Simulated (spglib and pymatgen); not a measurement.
## CuAsS: a form to analyse

The cell below is in an arbitrary setting: basis, origin, orientation and order of atoms are not standard.

```xyz
12
Lattice="11.3277 0.0000 0.0000 -11.3277 3.7816 0.0000 -11.3277 -3.7816 5.3936" Properties=species:S:1:pos:R:3 pbc="T T T"
As     1.8930     1.1253     0.8366
As    -3.4587    -0.7655     3.5334
As    -3.7709     1.1253     1.9002
As    -9.1226    -0.7655     4.5970
Cu     5.7398     1.1253     0.3647
Cu   -11.2519     1.1253     2.3722
Cu    -7.3055    -0.7655     3.0615
Cu   -12.9694    -0.7655     5.0690
S    -11.1841    -0.7655     3.6542
S     -1.7094     1.1253     0.9574
S     -7.3732     1.1253     1.7795
S     -5.5202    -0.7655     4.4763
```

Question: Find the space group, the conventional cell and the occupied Wyckoff positions.

Answer: Orthorhombic, point group mmm, Pearson symbol oP12; the primitive cell holds 12 atoms. Sites, in one of the equivalent choices of origin:

Space group Pnma (No. 62); a = 11.328 Å, b = 3.782 Å, c = 5.394 Å, α = β = γ = 90.00°

| atom | site | symmetry | x | y | z |
|---|---|---|---|---|---|
| Cu | 4c | .m. | 0.3258 | 0.2500 | 0.4361 |
| As | 4c | .m. | 0.4862 | 0.2500 | 0.1514 |
| S | 4c | .m. | 0.1682 | 0.2500 | 0.1738 |

The structure is the DFT-relaxed one (GGA, GGA+U or r2SCAN) of Materials Project entry mp-5305. Worked out with spglib and pymatgen to 0.01 Å.
